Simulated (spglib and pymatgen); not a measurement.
Space group Pnma (No. 62); a = 11.939 Å, b = 4.286 Å, c = 11.543 Å, α = β = γ = 90.00°

| atom | site | symmetry | x | y | z |
|---|---|---|---|---|---|
| Nd | 4c | .m. | 0.0551 | 0.2500 | 0.3694 |
| Nd | 4c | .m. | 0.2208 | 0.2500 | 0.6994 |
| Nd | 4c | .m. | 0.3797 | 0.2500 | 0.4408 |
| Co | 4c | .m. | 0.1320 | 0.2500 | 0.1268 |
| Ge | 4c | .m. | 0.0228 | 0.7500 | 0.1824 |
| Ge | 4c | .m. | 0.3059 | 0.2500 | 0.0056 |

Task: Expand the sites to the full conventional cell.

Result: 24 atoms, in fractional coordinates:

| atom | x | y | z |
|---|---|---|---|
| Nd | 0.0551 | 0.2500 | 0.3694 |
| Nd | 0.4449 | 0.7500 | 0.8694 |
| Nd | 0.5551 | 0.2500 | 0.1306 |
| Nd | 0.9449 | 0.7500 | 0.6306 |
| Nd | 0.2208 | 0.2500 | 0.6994 |
| Nd | 0.2792 | 0.7500 | 0.1994 |
| Nd | 0.7208 | 0.2500 | 0.8006 |
| Nd | 0.7792 | 0.7500 | 0.3006 |
| Nd | 0.1203 | 0.7500 | 0.9408 |
| Nd | 0.3797 | 0.2500 | 0.4408 |
| Nd | 0.6203 | 0.7500 | 0.5592 |
| Nd | 0.8797 | 0.2500 | 0.0592 |
| Co | 0.1320 | 0.2500 | 0.1268 |
| Co | 0.3680 | 0.7500 | 0.6268 |
| Co | 0.6320 | 0.2500 | 0.3732 |
| Co | 0.8680 | 0.7500 | 0.8732 |
| Ge | 0.0228 | 0.7500 | 0.1824 |
| Ge | 0.4772 | 0.2500 | 0.6824 |
| Ge | 0.5228 | 0.7500 | 0.3176 |
| Ge | 0.9772 | 0.2500 | 0.8176 |
| Ge | 0.1941 | 0.7500 | 0.5056 |
| Ge | 0.3059 | 0.2500 | 0.0056 |
| Ge | 0.6941 | 0.7500 | 0.9944 |
| Ge | 0.8059 | 0.2500 | 0.4944 |

The structure is the DFT-relaxed one (GGA, GGA+U or r2SCAN) of Materials Project entry mp-1210091. By spglib and pymatgen, symprec 0.01 Å.
